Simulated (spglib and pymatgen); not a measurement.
Space group P6₄22 (No. 181); a = 4.8440 Å, b = 4.8440 Å, c = 8.6941 Å, α = 90.00°, β = 90.00°, γ = 120.00°

```csv
atom,site,symmetry,x,y,z
Mg,3a,222,0.0000,0.0000,0.0000
Ni,6f,2..,0.5000,0.5000,0.4591
Ni,3d,222,0.5000,0.0000,0.5000
B,6i,..2,0.6133,0.2267,0.0000
```

Problem. Decompose the zone-centre vibrations into irreducible representations and say which are IR or Raman active.

Solution. Point group 622, 18 atoms in the primitive cell, 54 modes. Γ = 2A1 + 5A2 + 6B1 + 5B2 + 11E1 + 7E2. Acoustic: A2 + E1. IR active: 4A2 + 10E1. Raman active: 2A1 + 10E1 + 7E2. Silent: 6B1 + 5B2. (Labels as in phonopy's character tables, standard setting.)

Problem. State what symmetry allows for the dielectric, piezoelectric and elastic tensors.

Solution. 
```
Quantity                                                                               Result
------------------------  -------------------------------------------------------------------
Point group                                                                               622
Centre of inversion                                                                        no
Chiral (Sohncke) group                                                                    yes
Spontaneous polarisation                                                            forbidden
Dielectric tensor                                       2 independent; non-zero ε11, ε22, ε33
Piezoelectric tensor                                         1 independent; non-zero d14, d25
Elastic tensor            5 independent; non-zero C11, C12, C13, C22, C23, C33, C44, C55, C66
```

(Cartesian frame: a along x, b in the xy plane; Voigt indices.)

The structure is the DFT-relaxed one (GGA, GGA+U or r2SCAN) of Materials Project entry mp-571428. (spglib and pymatgen; tolerance 0.01 Å.)
